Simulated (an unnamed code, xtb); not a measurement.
Zero-point energy: GFN2-xTB against PBE0 for 16 period-3 main-group species (kcal/mol; each level at its own relaxed geometries; xtb for GFN2-xTB; the unnamed code for the rest; where no basis is named, def2-TZVP; DFT functionals carry a dispersion term only where D3 is named).

```json
[
 {"species": "SiH2(Me)2 (SMILES C[SiH2]C), singlet", "quantity": "harmonic zero-point energy", "GFN2-xTB": "55.86", "PBE": "54.90", "PBE0": "56.46", "GFN2-xTB − PBE0": "-0.60"},
 {"species": "SiF3(OH), singlet", "quantity": "harmonic zero-point energy", "GFN2-xTB": "13.70", "PBE": "14.28", "PBE0": "14.87", "GFN2-xTB − PBE0": "-1.16"},
 {"species": "Cl2H6Si3 (SMILES [SiH3][Si]([SiH3])(Cl)Cl), singlet", "quantity": "harmonic zero-point energy", "GFN2-xTB": "31.79", "PBE": "32.66", "PBE0": "33.75", "GFN2-xTB − PBE0": "-1.96"},
 {"species": "S(SiH3)2, singlet", "quantity": "harmonic zero-point energy", "GFN2-xTB": "31.48", "PBE": "31.57", "PBE0": "32.60", "GFN2-xTB − PBE0": "-1.12"},
 {"species": "CH6F2Si2 (SMILES F[SiH](F)C[SiH3]), singlet", "quantity": "harmonic zero-point energy", "GFN2-xTB": "40.50", "PBE": "40.72", "PBE0": "42.03", "GFN2-xTB − PBE0": "-1.53"},
 {"species": "FH3O2Si2, F[SiH]1O[SiH2]O1 (Cs), singlet", "quantity": "harmonic zero-point energy", "GFN2-xTB": "23.23", "PBE": "23.83", "PBE0": "24.83", "GFN2-xTB − PBE0": "-1.60"},
 {"species": "[H6NSi2]+, singlet", "quantity": "harmonic zero-point energy", "GFN2-xTB": "34.20", "PBE": "35.54", "PBE0": "36.76", "GFN2-xTB − PBE0": "-2.55"},
 {"species": "H6O3Si2 (SMILES O[Si](O)(O)[SiH3]), singlet", "quantity": "harmonic zero-point energy", "GFN2-xTB": "40.72", "PBE": "41.21", "PBE0": "42.71", "GFN2-xTB − PBE0": "-1.99"},
 {"species": "Al2(mu-OMe)2H4, singlet", "quantity": "harmonic zero-point energy", "GFN2-xTB": "68.22", "PBE": "69.79", "PBE0": "72.08", "GFN2-xTB − PBE0": "-3.86"},
 {"species": "H6O3Si3 (SMILES O1[SiH2]O[SiH2]O[SiH2]1), singlet", "quantity": "harmonic zero-point energy", "GFN2-xTB": "40.57", "PBE": "41.42", "PBE0": "43.00", "GFN2-xTB − PBE0": "-2.43"},
 {"species": "H4SSi2, [SiH2]1[SiH2]S1 (C2v), singlet", "quantity": "harmonic zero-point energy", "GFN2-xTB": "21.16", "PBE": "21.73", "PBE0": "22.53", "GFN2-xTB − PBE0": "-1.37"},
 {"species": "silole (SMILES C1=C[SiH2]C=C1), singlet", "quantity": "harmonic zero-point energy", "GFN2-xTB": "49.78", "PBE": "49.76", "PBE0": "51.51", "GFN2-xTB − PBE0": "-1.73"},
 {"species": "neopentasilane (SMILES [SiH3][Si]([SiH3])([SiH3])[SiH3]), singlet", "quantity": "harmonic zero-point energy", "GFN2-xTB": "59.92", "PBE": "61.24", "PBE0": "63.20", "GFN2-xTB − PBE0": "-3.28"},
 {"species": "C2H7ClSi (SMILES CC[SiH2]Cl), singlet", "quantity": "harmonic zero-point energy", "GFN2-xTB": "51.86", "PBE": "51.26", "PBE0": "52.83", "GFN2-xTB − PBE0": "-0.97"},
 {"species": "SiO(OH)2, singlet", "quantity": "harmonic zero-point energy", "GFN2-xTB": "19.82", "PBE": "20.04", "PBE0": "20.90", "GFN2-xTB − PBE0": "-1.07"},
 {"species": "CH4F2Si (SMILES C[SiH](F)F), singlet", "quantity": "harmonic zero-point energy", "GFN2-xTB": "31.47", "PBE": "31.29", "PBE0": "32.27", "GFN2-xTB − PBE0": "-0.80"}
]
```

Over these rows GFN2-xTB lies above PBE0 in 0 and below it in 16. Mean signed difference -1.75 kcal/mol (median -1.57), mean absolute 1.75 kcal/mol. Range: -3.86 (Al2(mu-OMe)2H4, singlet) to -0.60 (SiH2(Me)2 (SMILES C[SiH2]C), singlet); the mean absolute value is 4.4 % of the mean PBE0 value.

PBE0 is itself an approximate functional, so these are differences between two approximations. How the rows were picked: each rests on the lowest structure that PBE0 found for a species, here main-group singlets alone, and only if it has the bonds drawn (isomer and cluster sets apart). 87 such values of this class stand on points that pass the checks (modes over 15 cm⁻¹, clear bonding, no singlet with degenerate open orbitals and, where defined, T1 under 0.022 for singlets or 0.03 for open shells and <S²> within 0.1 of the pure value); species with a large T1 in CCSD(T) are not taken. For 44 of them GFN2-xTB reaches like points (same bonds, angles within 12°, torsions within 30°, angle sums at three-coordinate atoms within 8°) that pass too; the other 43 are left out, so the spread may be understated. These 16, one a species, are a random draw from those not tabulated elsewhere. Differences are taken before rounding.
